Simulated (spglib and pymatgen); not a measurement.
Space group Pnma (No. 62); a = 11.960 Å, b = 3.931 Å, c = 14.162 Å, α = 90.00°, β = 90.00°, γ = 90.00°

```tsv
atom	site	symmetry	x	y	z
Sr	4c	.m.	0.2405	0.7500	0.3365
Tm	4c	.m.	0.0631	0.7500	0.1106
Tm	4c	.m.	0.4176	0.2500	0.0998
S	4c	.m.	0.2051	0.2500	0.1691
S	4c	.m.	0.1265	0.2500	0.4720
S	4c	.m.	0.0264	0.2500	0.7159
S	4c	.m.	0.4126	0.2500	0.4234
```

The cell is strained by +2 % along [001]; perpendicular directions and fractional coordinates are kept.

**Question.** What space group results, and how do the sites split?

**Answer.** Orthorhombic, point group mmm (order 8, from 8), Pearson symbol oP28. Sites in one of the equivalent settings:

Space group Pnma (No. 62); a = 11.9597 Å, b = 3.9314 Å, c = 14.4455 Å, α = β = γ = 90.00°

| atom | site | symmetry | x | y | z |
|---|---|---|---|---|---|
| Sr | 4c | .m. | 0.2405 | 0.7500 | 0.3365 |
| Tm | 4c | .m. | 0.0631 | 0.7500 | 0.1106 |
| Tm | 4c | .m. | 0.4176 | 0.2500 | 0.0998 |
| S | 4c | .m. | 0.2051 | 0.2500 | 0.1691 |
| S | 4c | .m. | 0.1265 | 0.2500 | 0.4720 |
| S | 4c | .m. | 0.0264 | 0.2500 | 0.7159 |
| S | 4c | .m. | 0.4126 | 0.2500 | 0.4234 |

The structure is the DFT-relaxed one (GGA, GGA+U or r2SCAN) of Materials Project entry mp-1194307. By spglib and pymatgen, symprec 0.01 Å.
